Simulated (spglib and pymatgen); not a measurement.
# CeNi$_{2}$: a form to analyse

CeNi2: cubic, a = 7.1216 Å, b = 7.1216 Å, c = 7.1216 Å, α = 90.00°, β = 90.00°, γ = 90.00°.

### Question
Compute d for (120) and (103) and their interplanar angle.

### Answer
d(120) = 3.185 Å, d(103) = 2.252 Å, angle between normals 81.9°; both lie in the zone [6 -3 -2].

### Question
Give the spacings of the planes (211) and (-1 3 2) and the angle between them.

### Answer
d(211) = 2.907 Å, d(-1 3 2) = 1.903 Å, angle between normals 70.9°; both lie in the zone [-1 -5 7].

### Question
Give the spacings of the planes (3 3 -1) and (-2 3 1) and the angle between them.

### Answer
d(3 3 -1) = 1.634 Å, d(-2 3 1) = 1.903 Å, angle between normals 83.0°; both lie in the zone [6 -1 15].

Structure: Materials Project mp-1654, relaxed with DFT. (spglib and pymatgen; tolerance 0.01 Å.)
